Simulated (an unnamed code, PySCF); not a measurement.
Worked example: transport gap, exciton binding and injection barriers

p-xylylene (C8H8), SMILES c1c(=C)ccc(=C)c1.

Coordinates come from a PBE-D3(BJ)/def2-SVP optimisation.

Gas-phase, vertical values: ionisation energy 7.56 eV and electron affinity 0.34 eV from ΔSCF with PBE/def2-SVPD (unnamed code); S1 3.90 eV and T1 1.76 eV from TDA-PBE/def2-SVPD (PySCF). Assume, for the exercise, a film of permittivity 3.5, a cavity radius of 7.0 Å and electrodes of work function 4.7 eV (anode) and 4.2 eV (cathode), with aligned vacuum levels.

### Question
Work out the fundamental gap and exciton binding energy in the gas phase, the levels in the film by Born's model, the injection barriers and the thermal weight of S1 against T1 at 298 K.

### Answer

Fundamental gap IE − EA = 7.22 eV; exciton binding = gap − S1 = 3.32 eV.
Born polarisation P = (14.3996 eV Å / 2r)(1 − 1/ε) = 0.73 eV. Film: IE = 6.83 eV, EA = 1.07 eV, transport gap 5.76 eV; with S1 unchanged the binding falls to 1.86 eV.
Hole barrier IE − Φ(anode) = 2.13 eV; electron barrier Φ(cathode) − EA = 3.13 eV (a negative value means no barrier, and the level would pin).
ΔE(ST) = S1 − T1 = 2.14 eV, and the triplet has three sublevels, so the ratio S1/T1 is (1/3) exp(−ΔE/kT) = 2.2e-37 with kT = 0.02569 eV: too wide a gap for thermal return to the singlet. All inputs carry the errors of their functional, and relaxed states would shift them.
